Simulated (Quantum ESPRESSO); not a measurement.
Rb2NaBiCl6, space group Fm-3m (No. 225):

```yaml
crystal:
  lattice:
    - [0.00000, 5.47602, 5.47602]
    - [5.47602, 0.00000, 5.47602]
    - [5.47602, 5.47602, 0.00000]
  atoms:
    - { symbol: Rb, position: [0.75000, 0.75000, 0.75000] }
    - { symbol: Rb, position: [0.25000, 0.25000, 0.25000] }
    - { symbol: Na, position: [0.50000, 0.50000, 0.50000] }
    - { symbol: Bi, position: [0.00000, 0.00000, 0.00000] }
    - { symbol: Cl, position: [0.75224, 0.24776, 0.24776] }
    - { symbol: Cl, position: [0.24776, 0.75224, 0.75224] }
    - { symbol: Cl, position: [0.24776, 0.75224, 0.24776] }
    - { symbol: Cl, position: [0.75224, 0.24776, 0.75224] }
    - { symbol: Cl, position: [0.24776, 0.24776, 0.75224] }
    - { symbol: Cl, position: [0.75224, 0.75224, 0.24776] }
```
The geometry is a computed Materials Project entry, not a measured one. It is Rb2NaBiCl6 in Fm-3m; whether this form has been observed was not checked. Stability against distortions was not tested.

| site | Wyckoff letter | site symmetry |
|---|---|---|
| Rb | c | -43m |
| Na | b | m-3m |
| Bi | a | m-3m |
| Cl | e | 4mm |

Cores are frozen. Against all-electron runs on small test molecules, this scheme's |Vzz| missed by −3 to −9 % on Cl.

Question: Where does symmetry force the field gradient to vanish or to be axial, and what does a PBE PAW density (pw.x of a modified build of Quantum ESPRESSO, JTH datasets) with the all-electron reconstruction of Petrilli and co-workers give?

Answer: 
```csv
site,by symmetry,Vzz (a.u.),η_Q
Rb,vanishes (cubic site),0,–
Na,vanishes (cubic site),0,–
Bi,vanishes (cubic site),0,–
Cl,"axial, η = 0 (an axis of order 3 or more)",0.955,0.00
```
